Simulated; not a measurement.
DFT, PBE, plane waves, the program's default PAW files: NaF, 2x2x1 supercell, atoms displaced (from the phase in space group 225, mp-682) (F4Na4), 8 atoms. Basis and mesh were picked for this test and aren't claimed converged.

| Property | Result |
|---|---|
| cell | 6.47, 6.47, 3.23 Å; 60, 60, 60° |
| distance to the nearest atom | 2.21 to 2.28 Å |
| task | md |
| k mesh | 4×4×6 |
| hamiltonian.xc | pbe |
| kind of files | paw |
| scf.occupations.method | fermi_dirac |
| scf.occupations.width | 0.05 eV |
| output.forces | true |
| md.timestep | 1 fs |
| md.n_steps | 12 |
| md.ensemble | nve |
| md.temperature | 600 K |
| md.initial_velocities | maxwell_boltzmann |
| md.seed | 7 |
| binding of workers (--pin) | off |
| k-point pools (--kpoint-pools) | 1 |
| memory maximum (--max-ram) | 8GiB |
| accuracy | medium (default) |
| basis.precision | auto (default) |
| basis.xc_grid | 2 (default) |
| scf.mixing.preconditioner | auto (default) |
| scf.convergence.dr2_threshold | 8e-09 (default) |
| scf.lower_state_search | light (default) |
| k-points after symmetry | 52 |
| bands at the start | 40 |
| electrons | 64 |
| plane waves at Γ | 1855 |
| cutoff (eV) | 420 |
| FFT grid | 45×45×24 |
| symmetry operations | 1 |

One run each.

All on 4 threads. Base settings, kept where nothing else is said: scf.eigensolver.kind = auto (default), scf.mixing.algorithm = auto (default) (md.density_extrapolation not set). The settings tried:
- md.density_extrapolation = transplant
- scf.eigensolver.kind = davidson
- the base settings
- md.density_extrapolation = none
- scf.mixing.algorithm = anderson
- md.density_extrapolation = second_order
- scf.mixing.algorithm = broyden

### Question
Which settings need the fewest SCF iterations (all cycles of the run, searches included), which the most, and do any fail to converge?

### Answer
Fewest SCF iterations (all cycles of the run, searches included): md.density_extrapolation = second_order (41). Most among those that reach the base run's result: md.density_extrapolation = none (103). All converged.

| setting | SCF iterations (all cycles of the run, searches included) | applications of H to a band | end |
|---|---|---|---|
| md.density_extrapolation = second_order | 41 | 252207 | converged |
| scf.mixing.algorithm = broyden | 63 | 289413 | converged |
| scf.mixing.algorithm = anderson | 67 | 312315 | converged |
| the base settings | 69 | 315200 | converged |
| scf.eigensolver.kind = davidson | 71 | 456353 | converged |
| md.density_extrapolation = transplant | 79 | 332952 | converged |
| md.density_extrapolation = none | 103 | 481606 | converged |

An iteration's cost differs between solvers, so these counts don't give the time.

Keys are those of the program.
